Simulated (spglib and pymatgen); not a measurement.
Space group C2/m (No. 12); a = 10.735 Å, b = 3.433 Å, c = 7.141 Å, α = γ = 90.00°, β = 109.29°

```tsv
atom	site	symmetry	x	y	z
Li	4i	m	0.1702	0.0000	0.5671
Mg	4i	m	0.4882	0.0000	0.2638
Mg	4i	m	0.1691	0.0000	0.1024
```

Question: How many optical modes are there at Γ, of which symmetry, and which show in IR and Raman spectra?

Answer: Point group 2/m, 6 atoms in the primitive cell, 18 modes. Γ = 6Ag + 3Bg + 3Au + 6Bu. Acoustic: Au + 2Bu. IR active: 2Au + 4Bu. Raman active: 6Ag + 3Bg. Silent: none. (Labels as in phonopy's character tables, standard setting.)

Question: Can this crystal be polar, piezoelectric or chiral, and how many independent tensor components has it?

Answer: Point group: 2/m
Centre of inversion: yes
Chiral (Sohncke) group: no
Spontaneous polarisation: forbidden
Dielectric tensor: 4 independent; non-zero ε11, ε22, ε33, ε13
Piezoelectric tensor: all zero
Elastic tensor: 13 independent; non-zero C11, C12, C13, C15, C22, C23, C25, C33, C35, C44, C46, C55, C66

(Cartesian frame: b along y, a along x; Voigt indices.)

The structure is the DFT-relaxed one (GGA, GGA+U or r2SCAN) of Materials Project entry mp-973455. Analysis: spglib and pymatgen, 0.01 Å.
